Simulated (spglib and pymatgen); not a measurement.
Space group P2₁/c (No. 14); a = 5.893 Å, b = 5.836 Å, c = 5.935 Å, α = γ = 90.00°, β = 112.87°

```
atom  site  symmetry       x       y       z
----  ----  --------  ------  ------  ------
Fe      4e         1  0.7244  0.4996  0.2089
As      4e         1  0.1427  0.3633  0.3776
Se      4e         1  0.6556  0.1311  0.3215
```

### Question
List the strongest reflections for neutron radiation (λ = 1.5401 Å).

### Answer
Simulated powder pattern, neutron, λ = 1.5401 Å (kinematic, ideal powder, no thermal factors, coherent scattering alone; the 30 strongest lines at most, above 1 %, up to 2θ = 90°):

```json
[
 {"2θ (°)": "23.60", "I/Imax (%)": "44", "hkl": "(-1 1 1)"},
 {"2θ (°)": "30.60", "I/Imax (%)": "21", "hkl": "(020)"},
 {"2θ (°)": "32.72", "I/Imax (%)": "50", "hkl": "(002)"},
 {"2θ (°)": "32.95", "I/Imax (%)": "53", "hkl": "(200)"},
 {"2θ (°)": "35.72", "I/Imax (%)": "91", "hkl": "(-1 2 1)"},
 {"2θ (°)": "36.24", "I/Imax (%)": "45", "hkl": "(012)"},
 {"2θ (°)": "36.46", "I/Imax (%)": "52", "hkl": "(210)"},
 {"2θ (°)": "39.66", "I/Imax (%)": "15", "hkl": "(-2 1 2)"},
 {"2θ (°)": "42.35", "I/Imax (%)": "15", "hkl": "(102)"},
 {"2θ (°)": "45.41", "I/Imax (%)": "21", "hkl": "(022)"},
 {"2θ (°)": "45.59", "I/Imax (%)": "24", "hkl": "(220)"},
 {"2θ (°)": "48.29", "I/Imax (%)": "33", "hkl": "(-2 2 2)"},
 {"2θ (°)": "48.61", "I/Imax (%)": "58", "hkl": "(-1 1 3)"},
 {"2θ (°)": "48.96", "I/Imax (%)": "81", "hkl": "(-3 1 1)"},
 {"2θ (°)": "50.38", "I/Imax (%)": "48", "hkl": "(-1 3 1)"},
 {"2θ (°)": "50.69", "I/Imax (%)": "26", "hkl": "(-2 1 3)"},
 {"2θ (°)": "52.54", "I/Imax (%)": "21", "hkl": "(013)"},
 {"2θ (°)": "54.85", "I/Imax (%)": "100", "hkl": "(131)"},
 {"2θ (°)": "56.20", "I/Imax (%)": "48", "hkl": "(202)"},
 {"2θ (°)": "56.48", "I/Imax (%)": "16", "hkl": "(-3 2 1)"},
 {"2θ (°)": "58.29", "I/Imax (%)": "54", "hkl": "(-3 1 3)"},
 {"2θ (°)": "68.26", "I/Imax (%)": "25", "hkl": "(123)"},
 {"2θ (°)": "68.54", "I/Imax (%)": "33", "hkl": "(321)"},
 {"2θ (°)": "72.13", "I/Imax (%)": "17", "hkl": "(-4 2 2)"},
 {"2θ (°)": "75.67", "I/Imax (%)": "57", "hkl": "(-2 4 2)"},
 {"2θ (°)": "78.94", "I/Imax (%)": "16", "hkl": "(331)"},
 {"2θ (°)": "85.38", "I/Imax (%)": "19", "hkl": "(-1 5 1)"},
 {"2θ (°)": "85.69", "I/Imax (%)": "32", "hkl": "(-5 1 1)"},
 {"2θ (°)": "88.93", "I/Imax (%)": "17", "hkl": "(-2 2 5)"},
 {"2θ (°)": "88.94", "I/Imax (%)": "32", "hkl": "(151)"}
]
```

Coordinates from mp-1101894 of the Materials Project (computed, not measured). Analysis: spglib and pymatgen, 0.01 Å.
